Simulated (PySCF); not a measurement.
Gas-phase reaction: Au + C3H6 (cyclic) ⇌ AuH + C3H5 (allyl)

Energies from PySCF, thermal terms from the rigid-rotor harmonic-oscillator model, ideal gas at 1 bar. S°(298 K) at PBE0/def2-TZVP differs from the NASA 1993 table for C3H5 (allyl) (-17 J/mol/K); whether the harmonic model or the table's entry is off was not settled. † marks an energy on the PBE0/def2-TZVP geometry and frequencies. MP2 freezes the core. Open shells (unrestricted): Au (multiplicity 2), C3H5 (allyl) (multiplicity 2); the rest are closed-shell singlets. B3LYP is the form with VWN-RPA correlation. Au: scalar-relativistic def2 core potential, no spin-orbit coupling. MP2 isn't extrapolated to the basis-set limit; its ΔH°(298 K) is 84.2 kJ in def2-SVP and 72.7 kJ in def2-TZVPP. The harmonic model lacks anharmonicity and excited electronic states, which grow with temperature; levels with a mode under 35 cm⁻¹ are left out. Warning, spin contamination: C3H5 (allyl) (HF/def2-TZVP†, MP2/def2-SVP†, MP2/def2-TZVPP†).

ΔH° and ΔS° at 298 K: B3LYP/def2-TZVP† 29 kJ, 51 J/K; BLYP/def2-TZVP† 3 kJ, 51 J/K; HF/def2-TZVP† 53 kJ, 51 J/K; M06-2X/def2-TZVP† 96 kJ, 51 J/K; MP2/def2-SVP† 84 kJ, 51 J/K; MP2/def2-TZVPP† 73 kJ, 51 J/K.

**Question.** With the heat capacities included, give log10 K (1 bar) at 500, 1000, 1200, 1600, 2500 K from B3LYP/def2-TZVP†, BLYP/def2-TZVP†, HF/def2-TZVP†, M06-2X/def2-TZVP†, MP2/def2-SVP†, MP2/def2-TZVPP†.

**Answer.** 
| T (K) | B3LYP/def2-TZVP† | BLYP/def2-TZVP† | HF/def2-TZVP† | M06-2X/def2-TZVP† | MP2/def2-SVP† | MP2/def2-TZVPP† |
|---|---|---|---|---|---|---|
| 500 | -0.2 | 2.5 | -2.8 | -7.2 | -6.0 | -4.8 |
| 1000 | 1.4 | 2.8 | 0.2 | -2.1 | -1.5 | -0.8 |
| 1200 | 1.7 | 2.9 | 0.7 | -1.2 | -0.7 | -0.2 |
| 1600 | 2.1 | 2.9 | 1.3 | -0.1 | 0.3 | 0.6 |
| 2500 | 2.4 | 3.0 | 1.9 | 1.0 | 1.3 | 1.5 |
